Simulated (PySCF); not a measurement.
Gas-phase reaction: 6 BO + O₃ ⇌ 3 B₂O₃

Computed with PySCF and rigid-rotor harmonic-oscillator thermochemistry at 1 bar. Table values come from the NASA 1993 polynomials. After a fit of one offset per element over all species, the range-separated, M06-2X, PBE0/def2-QZVP and CCSD(T)/def2-TZVPP enthalpies, where run, lie to one side of the table for BO (+18 kJ/mol), O₃ (+19 kJ/mol): a fault of the table's entry, another state or a shared error of the levels is possible; this was not checked at source. † marks an energy on the PBE0/def2-TZVP geometry and frequencies. Open shells (unrestricted): BO (multiplicity 2); the rest are closed-shell singlets. B3LYP is the form with VWN-RPA correlation. Strong static correlation: O₃. The table's entry may be an old estimate for BO, B₂O₃ (not checked at source).

B3LYP/def2-TZVP† gives ΔH°(298 K) = -2727.5 kJ.

What does PBE0/def2-SVP† give, and where does the table lie?

PBE0/def2-SVP†: -2781.1 kJ. Table: -2649.7 kJ.
